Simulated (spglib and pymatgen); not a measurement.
Space group P-62m (No. 189); a = 6.5628 Å, b = 6.5628 Å, c = 3.6720 Å, α = 90.00°, β = 90.00°, γ = 120.00°

```json
[
 {"atom": "Ta", "site": "3g", "symmetry": "m2m", "x": "0.4163", "y": "0.4163", "z": "0.5000"},
 {"atom": "Mn", "site": "3f", "symmetry": "m2m", "x": "0.0000", "y": "0.2492", "z": "0.0000"},
 {"atom": "Ge", "site": "2c", "symmetry": "-6..", "x": "0.3333", "y": "0.6667", "z": "0.0000"},
 {"atom": "Ge", "site": "1b", "symmetry": "-62m", "x": "0.0000", "y": "0.0000", "z": "0.5000"}
]
```

How many optical modes are there at Γ, of which symmetry, and which show in IR and Raman spectra?

Point group -6m2, 9 atoms in the primitive cell, 27 modes. Γ = 2A1' + 2A2' + 7E' + A1'' + 4A2'' + 2E''. Acoustic: E' + A2''. IR active: 6E' + 3A2''. Raman active: 2A1' + 6E' + 2E''. Silent: 2A2' + A1''. (Labels as in phonopy's character tables, standard setting.)

Structure: Materials Project mp-1079643, relaxed with DFT. (spglib and pymatgen; tolerance 0.01 Å.)
